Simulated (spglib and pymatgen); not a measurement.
## Pr$_{5}$Tl$_{3}$ in I4/mcm

Space group I4/mcm (No. 140); a = b = 12.6818 Å, c = 6.3623 Å, α = β = γ = 90.00°

| atom | site | symmetry | x | y | z |
|---|---|---|---|---|---|
| Pr | 16k | m.. | 0.2171 | 0.0860 | 0.0000 |
| Pr | 4b | -42m | 0.0000 | 0.5000 | 0.2500 |
| Tl | 8h | m.2m | 0.1600 | 0.3400 | 0.0000 |
| Tl | 4a | 422 | 0.0000 | 0.0000 | 0.2500 |

In the conventional cell, repeated periodically, the Pr atom at (0.0000, 0.5000, 0.2500) of the first cell is removed; no atom relaxes.

Which space group has the crystal after this change?

Tetragonal, point group -42m (order 8, from 16), Pearson symbol tP31. Geometry alone; nothing is said of energy. Sites in one of the equivalent settings:

Space group P-42m (No. 111); a = b = 12.682 Å, c = 6.362 Å, α = β = γ = 90.00°

| atom | site | symmetry | x | y | z |
|---|---|---|---|---|---|
| Pr | 8o | 1 | 0.2171 | 0.5860 | 0.2500 |
| Pr | 1b | -42m | 0.5000 | 0.5000 | 0.5000 |
| Tl | 4n | ..m | 0.3400 | 0.3400 | 0.2500 |
| Tl | 2f | 222. | 0.0000 | 0.5000 | 0.5000 |
| Tl | 2e | 222. | 0.0000 | 0.5000 | 0.0000 |
| Pr | 8o | 1 | 0.0860 | 0.2829 | 0.2500 |
| Pr | 1c | -42m | 0.0000 | 0.0000 | 0.5000 |
| Pr | 1a | -42m | 0.0000 | 0.0000 | 0.0000 |
| Tl | 4n | ..m | 0.1600 | 0.1600 | 0.7500 |

Structure: Materials Project mp-570469, relaxed with DFT. Worked out with spglib and pymatgen to 0.01 Å.
